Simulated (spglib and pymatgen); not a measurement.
## Nb6Tl2VCl18: one structure

Space group R-3, hexagonal axes (No. 148); a = b = 9.293 Å, c = 25.549 Å, α = β = 90.00°, γ = 120.00°

| atom | site | symmetry | x | y | z |
|---|---|---|---|---|---|
| Nb | 18f | 1 | 0.2015 | 0.0446 | 0.4530 |
| V | 3a | -3. | 0.0000 | 0.0000 | 0.0000 |
| Tl | 6c | 3. | 0.0000 | 0.0000 | 0.2780 |
| Cl | 18f | 1 | 0.1972 | 0.2457 | 0.1676 |
| Cl | 18f | 1 | 0.0978 | 0.6153 | 0.0559 |
| Cl | 18f | 1 | 0.2369 | 0.0266 | 0.0575 |

List the spots of the zero-order Laue zone for the beam along [1 -1 0].

one of each Friedel pair, out to 0.52 1/Å (kinematic intensities, thin crystal, no double diffraction; above 0.5 % of the strongest):

| hkl | g (1/Å) | d (Å) | I (%) |
|---|---|---|---|
| 003 | 0.117 | 8.516 | 22 |
| 110 | 0.215 | 4.647 | 12 |
| 006 | 0.235 | 4.258 | 14 |
| 1 1 -3 | 0.245 | 4.079 | 45 |
| 116 | 0.319 | 3.139 | 1.3 |
| 1 1 -6 | 0.319 | 3.139 | 12 |
| 009 | 0.352 | 2.839 | 100 |
| 119 | 0.413 | 2.422 | 0.7 |
| 1 1 -9 | 0.413 | 2.422 | 1.0 |
| 2 2 -3 | 0.446 | 2.241 | 52 |
| 0 0 12 | 0.470 | 2.129 | 42 |
| 226 | 0.490 | 2.039 | 21 |
| 2 2 -6 | 0.490 | 2.039 | 21 |
| 1 1 12 | 0.517 | 1.936 | 2.2 |
| 1 1 -12 | 0.517 | 1.936 | 1.5 |

Coordinates from mp-568478 of the Materials Project (computed, not measured). By spglib and pymatgen, symprec 0.01 Å.
